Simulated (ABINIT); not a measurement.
## ABINIT run on K3InP2 (Ibam, 12 atoms in the cell): self-consistent single point

Method: PBEsol, PAW (JTH v2.0 PBE PAW, files made for PBE) (plane waves; ABINIT).

Input:

```
# K3InP2, JTH v2.0 PBE PAW
pp_dirpath "./"
pseudos "K.GGA_PBE-JTH.xml, In.GGA_PBE-JTH.xml, P.GGA_PBE-JTH.xml"
acell 8.7771071180 8.7771071180 8.7771071180 Angstrom
rprim
        -0.4318138025    0.8168528541    0.3824764760
         0.4318138025   -0.8168528541    0.3824764760
         0.4318138025    0.8168528541   -0.3824764760
natom 12
ntypat 3
znucl 19 49 15
typat 1 1 1 1 1 1 2 2 3 3 3 3
xcart
         2.2728327757    4.5296130469    3.3570370000
         1.5172432243    2.6399919531   -0.0000000000
         2.2728327757    9.8095969531    0.0000000000
         1.5172432243   -2.6399919531    3.3570370000
         3.7900760000    0.0000000000    1.6785185000
         0.0000000000    7.1696050000    1.6785185000
         0.0000000000    0.0000000000    5.0355555000
         0.0000000000    0.0000000000    1.6785185000
         2.3543194097    5.7811392957    0.0000000000
         1.4357565903    1.3884657043    3.3570370000
         6.1443954097    1.3884657043   -0.0000000000
        -2.3543194097    5.7811392957    3.3570370000
      Angstrom
ecut 42 Ry
pawecutdg 84 Ry
pawxcdev 0
ixc -116133
occopt 1
nband 54
kptopt 1
ngkpt 3 3 3
nshiftk 1
shiftk 0 0 0
nstep 100
tolvrs 1.0e-10
prtwf 0
prtden 0
enunit 2
```

Output, abridged:

```
 Symmetries : space group Ib a m (# 72); Bravais oI (body-center ortho.)

 -outvars: echo values of preprocessed input variables --------
            acell      1.6586328692E+01  1.6586328692E+01  1.6586328692E+01 Bohr
             ecut      2.10000000E+01 Hartree
           enunit           2
              ixc     -116133
         kptrlatt        3    0    0      0    3    0      0    0    3
          kptrlen      3.80632833E+01
            natom          12
            nband          54
            ngfft          72      72      72
          ngfftdg         100     100     100
             nkpt           8
            nstep         100
             nsym           8
           ntypat           3
        pawecutdg      4.20000000E+01 Hartree
         pawxcdev           0
            rprim     -4.3181380250E-01  8.1685285410E-01  3.8247647600E-01
                       4.3181380250E-01 -8.1685285410E-01  3.8247647600E-01
                       4.3181380250E-01  8.1685285410E-01 -3.8247647600E-01
          spgroup          72
           tolvrs      1.00000000E-10
            typat      1  1  1  1  1  1  2  2  3  3  3  3
           useylm           1
             xred      8.1589000001E-01  7.9984000001E-01  6.1573000001E-01
                       1.8411000000E-01  2.0016000000E-01  3.8426999999E-01
                       6.8411000000E-01  2.9984000001E-01  9.8395000001E-01
                       3.1589000001E-01  7.0016000000E-01  1.6049999994E-02
                       2.5000000000E-01  7.5000000000E-01  5.0000000000E-01
                       7.5000000000E-01  2.5000000000E-01  5.0000000000E-01
                       7.5000000000E-01  7.5000000000E-01  0.0000000000E+00
                       2.5000000000E-01  2.5000000000E-01  0.0000000000E+00
                       4.0317000000E-01  3.1059000004E-01  7.1376000004E-01
                       5.9683000001E-01  6.8940999997E-01  2.8623999996E-01
                       9.6830000007E-02  8.1059000004E-01  9.0742000004E-01
                       9.0317000000E-01  1.8940999997E-01  9.2579999961E-02
            znucl       19.00000   49.00000   15.00000

== DATASET  1 ==================================================================

 Real(R)+Recip(G) space primitive vectors, cartesian coordinates (Bohr,Bohr^-1):
 R(1)= -7.1622057 13.5485899  6.3438805  G(1)=  0.0000000  0.0369042  0.0788161
 R(2)=  7.1622057-13.5485899  6.3438805  G(2)=  0.0698109  0.0000000  0.0788161
 R(3)=  7.1622057 13.5485899 -6.3438805  G(3)=  0.0698109  0.0369042  0.0000000
 Unit cell volume ucvol=  2.4623845E+03 bohr^3
 Angles (23,13,12)=  1.28834552E+02  7.04580359E+01  1.35025668E+02 degrees

 Coarse grid specifications (used for wave-functions):

 getcut: wavevector=  0.0000  0.0000  0.0000  ngfft=  72  72  72
         ecut(hartree)=     21.000   => boxcut(ratio)=   2.10480

 Fine grid specifications (used for densities):

 getcut: wavevector=  0.0000  0.0000  0.0000  ngfft= 100 100 100
         ecut(hartree)=     42.000   => boxcut(ratio)=   2.06686

   1.29789382E+04                                ecore*ucvol(ha*bohr**3)

_setup2: Arith. and geom. avg. npw (full set) are   11317.667   11317.662

--- !BeginCycle
solver: {iscf: 17, nstep: 100, nline: 4, wfoptalg: 10, }
tolerances: {tolvrs: 1.00E-10, }
...

     iter   Etot(hartree)      deltaE(h)  residm     nres2
 ETOT  1  -312.60890195598    -3.126E+02 1.728E-01 1.463E+02
 ETOT  2  -313.80210972964    -1.193E+00 1.576E-02 7.913E+01
 ETOT  3  -313.72746249595     7.465E-02 3.757E-03 2.574E+01
 ETOT  4  -313.69946000362     2.800E-02 5.051E-03 2.297E+00
 ETOT  5  -313.69449818117     4.962E-03 3.339E-03 2.498E-01
 ETOT  6  -313.69449405724     4.124E-06 1.904E-03 3.319E-02
   [... 16 lines left out ...]
 ETOT 23  -313.69461212419     4.849E-11 1.071E-05 8.145E-09
 ETOT 24  -313.69461212420    -6.821E-12 7.441E-06 2.290E-09
 ETOT 25  -313.69461212421    -7.049E-12 8.190E-06 4.689E-09
 ETOT 26  -313.69461212421    -1.705E-13 4.515E-06 1.935E-09
 ETOT 27  -313.69461212420     6.025E-12 6.273E-06 8.595E-11

 At SCF step   27       nres2   =  8.60E-11 < tolvrs=  1.00E-10 =>converged.

 Cartesian components of stress tensor (hartree/bohr^3)
  sigma(1 1)= -1.52822172E-05  sigma(3 2)=  0.00000000E+00
  sigma(2 2)= -1.43085561E-05  sigma(3 1)=  0.00000000E+00
  sigma(3 3)= -2.30552737E-05  sigma(2 1)=  0.00000000E+00

 ----iterations are completed or convergence reached----

 reduced coordinates (array xred) for   12 atoms
       0.815890000007      0.799840000013      0.615730000010
       0.184110000003      0.200159999997      0.384269999990
       0.684110000003      0.299840000013      0.983950000006
       0.315890000007      0.700159999997      0.016049999994
       0.250000000005      0.750000000005      0.500000000000
       0.750000000005      0.250000000005      0.500000000000
       0.750000000005      0.750000000005      0.000000000000
       0.250000000005      0.250000000005      0.000000000000
       0.403170000003      0.310590000042      0.713760000036
       0.596830000007      0.689409999967      0.286239999964
       0.096830000007      0.810590000042      0.907420000039
       0.903170000003      0.189409999967      0.092579999961
 cartesian forces (eV/Angstrom) at end:
    1      0.00712679706616    -0.01005008028243    -0.00000000000000
    2     -0.00712679706616     0.01005008028243     0.00000000000000
    3      0.00712679706616     0.01005008028243    -0.00000000000000
    4     -0.00712679706616    -0.01005008028243     0.00000000000000
    5     -0.00000000000000     0.00000000000000    -0.00000000000000
    6     -0.00000000000000     0.00000000000000    -0.00000000000000
    7     -0.00000000000000    -0.00000000000000    -0.00000000000000
    8     -0.00000000000000     0.00000000000000    -0.00000000000000
    9     -0.13421928143756    -0.13231889237787     0.00000000000000
   10      0.13421928143756     0.13231889237787    -0.00000000000000
   11     -0.13421928143756     0.13231889237787    -0.00000000000000
   12      0.13421928143756    -0.13231889237787    -0.00000000000000
 frms,max,avg= 6.2959334E-02 1.3421928E-01   0.000E+00  0.000E+00  0.000E+00 e/A
 length scales= 16.586328692021 16.586328692021 16.586328692021 bohr
              =  8.777107118000  8.777107118000  8.777107118000 angstroms
 Fermi (or HOMO) energy (hartree) =   0.12537   Average Vxc (hartree)=  -0.30203
 Eigenvalues (hartree) for nkpt=   8  k points:
 kpt#   1, nband= 54, wtk=  0.03704, kpt=  0.0000  0.0000  0.0000 (reduced coord)
  -0.98898   -0.98864   -0.98833   -0.98822   -0.98029   -0.97729   -0.39407   -0.39070
  -0.38970   -0.38885   -0.38840   -0.38806   -0.38722   -0.38680   -0.38617   -0.38601
  -0.38541   -0.38433   -0.38423   -0.38380   -0.38311   -0.37866   -0.37831   -0.37812
  -0.37619   -0.37589   -0.37576   -0.37533   -0.37468   -0.37452   -0.37443   -0.37137
  -0.36987   -0.36547   -0.23431   -0.18172   -0.17399   -0.17330   -0.04436   -0.01707
   0.02977    0.06981    0.07216    0.07272    0.07301    0.08383    0.11854    0.11954
   0.12362    0.12537    0.15761    0.20542    0.20561    0.24757
 prteigrs : prtvol=0 or 1, do not print more k-points.

 Fermi (or HOMO) energy (eV) =   3.41136   Average Vxc (eV)=  -8.21860
 Eigenvalues (   eV  ) for nkpt=   8  k points:
 kpt#   1, nband= 54, wtk=  0.03704, kpt=  0.0000  0.0000  0.0000 (reduced coord)
 -26.91146  -26.90239  -26.89389  -26.89075  -26.67495  -26.59350  -10.72306  -10.63158
 -10.60414  -10.58107  -10.56878  -10.55958  -10.53687  -10.52532  -10.50833  -10.50383
 -10.48758  -10.45823  -10.45551  -10.44368  -10.42483  -10.30383  -10.29440  -10.28922
 -10.23672  -10.22841  -10.22494  -10.21315  -10.19548  -10.19107  -10.18876  -10.10540
 -10.06478   -9.94486   -6.37593   -4.94487   -4.73448   -4.71580   -1.20717   -0.46456
   0.81007    1.89974    1.96344    1.97873    1.98665    2.28120    3.22564    3.25289
   3.36384    3.41136    4.28871    5.58964    5.59483    6.73661
 prteigrs : prtvol=0 or 1, do not print more k-points.

--- !EnergyTerms
comment             : Components of total free energy in Hartree
kinetic             :  8.80294845018156E+01
hartree             :  1.09212254389709E+02
xc                  : -4.76599544000745E+01
Ewald energy        : -1.97514472921488E+02
psp_core            :  5.27088195950618E+00
local_psp           : -3.24714917335395E+02
spherical_terms     :  5.36821112164824E+01
total_energy        : -3.13694612589445E+02
total_energy_eV     : -8.53606451798537E+03
...

-Cartesian components of stress tensor (GPa)         [Pressure=  5.1630E-01 GPa]
- sigma(1 1)= -4.49618276E-01  sigma(3 2)=  0.00000000E+00
- sigma(2 2)= -4.20972185E-01  sigma(3 1)=  0.00000000E+00
- sigma(3 3)= -6.78309456E-01  sigma(2 1)=  0.00000000E+00

 Calculation completed.
```

The run converged in 27 iterations.

The starting cell comes from a database of computed structures (which also holds hypothetical and non-ambient phases and stackings), without a prior relaxation at this level. Its lattice was rescaled by a random factor within 2.5 % of one. The potentials were made for another functional than the one used.

Cost on one core of a shared machine: roughly 20 min.
